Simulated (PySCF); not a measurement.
Constitutional and geometric isomers with formula CH5BSi. Isolated molecules, 0 K electronic values unless said otherwise. One relaxed conformer stands for each flexible species; it need not be the lowest. Strings in code marks are SMILES.

Level of theory: PySCF with PBE-D3(BJ)/def2-TZVP // r2SCAN-D4/def2-TZVP. Excitations are Tamm–Dancoff values on a coarser integration grid. The basis has no diffuse functions, so Rydberg states are missing or too high.

```json
[
 {"species": "`B1C[SiH2]1`", "S1–T1 gap (TDA) (eV)": "1.17", "S1 excitation (TDA) (eV)": "4.11", "S1 oscillator strength": "0.028"},
 {"species": "`[H]/B=C\\[SiH3]`", "S1–T1 gap (TDA) (eV)": "(withheld)", "S1 excitation (TDA) (eV)": "3.81", "S1 oscillator strength": "0.005"},
 {"species": "`[H]/B=[SiH]/C`", "S1–T1 gap (TDA) (eV)": "(withheld)", "S1 excitation (TDA) (eV)": "1.12", "S1 oscillator strength": "0.000"},
 {"species": "`BC=[SiH2]`", "S1–T1 gap (TDA) (eV)": "1.27", "S1 excitation (TDA) (eV)": "3.94", "S1 oscillator strength": "(withheld)"},
 {"species": "`B[SiH]=C`", "S1–T1 gap (TDA) (eV)": "2.30", "S1 excitation (TDA) (eV)": "3.86", "S1 oscillator strength": "0.000"},
 {"species": "`C=B[SiH3]`", "S1–T1 gap (TDA) (eV)": "0.43", "S1 excitation (TDA) (eV)": "2.83", "S1 oscillator strength": "0.000"},
 {"species": "`CB=[SiH2]`", "S1–T1 gap (TDA) (eV)": "(withheld)", "S1 excitation (TDA) (eV)": "(withheld)", "S1 oscillator strength": "0.000"}
]
```

What belongs in the gaps?


- `[H]/B=C\[SiH3]`, S1–T1 gap (TDA) (eV): 0.44
- `[H]/B=[SiH]/C`, S1–T1 gap (TDA) (eV): 0.63
- `BC=[SiH2]`, S1 oscillator strength: 0.000
- `CB=[SiH2]`, S1–T1 gap (TDA) (eV): 0.53
- `CB=[SiH2]`, S1 excitation (TDA) (eV): 1.84
